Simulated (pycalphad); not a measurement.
# Mg-Al-Li at 227 °C

Computed with pycalphad from the COST 507 light-alloy database (1999), at 1 atm. The data set is of 1999 and partly superseded. Amounts are mole fractions of atoms.

**Question.** Which three-phase equilibria does the isothermal section hold for x(Al) up to 0.12 and x(Li) up to 0.12?

**Answer.** 
| three-phase field | corner 1 (Al, Li in at.%) | corner 2 (Al, Li in at.%) | corner 3 (Al, Li in at.%) |
|---|---|---|---|
| ALLI + ALMG_GAMMA + HCP_A3 | 50.8, 48.9 | 41.3, none | 3.8, 0.89 |
Found on a grid of 20 by 20 compositions; narrower fields can be missed.

Database names, with the compositions (at.%) that they take in these runs: ALMG_GAMMA: Mg 59 Al 41; ALLI: Al 47-51 Li 49 Mg 0-3. HCP_A3 is hcp. An entry "none" or "no" means that the model of the phase leaves that element out.
